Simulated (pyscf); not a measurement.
PySCF, gas phase, ωB97X-D3(BJ)/def2-SVP geometries.

Q: How much does it cost (ΔH, 298 K, ωB97M-D3(BJ)/def2-TZVP) to split H₃C–CH(CH₃)–CH₂–AlH₂ at its Al–C bond into •H₂C–CH(CH₃)–CH₃ + AlH₂•?

A: Al–C to •H₂C–CH(CH₃)–CH₃ + AlH₂•: 331.0 kJ/mol. The 7 functionals that were run give +293.3 (r²SCAN) to +336.0 kJ/mol (ωB97X-D3(BJ)). The radicals are drawn with the spin at the cut bond; how far it spreads was not checked. H₃C–CH(CH₃)–CH₂–AlH₂ lies 78.5 kJ/mol over its isomer H₃C–CH₂–Al(CH₃)–CH₃, and others may lie lower still (electronic energy, ωB97M-D3(BJ)). •H₂C–CH(CH₃)–CH₃ lies 25.2 kJ/mol over its isomer H₃C–C•(CH₃)–CH₃, and others may lie lower still (electronic energy, ωB97M-D3(BJ)).
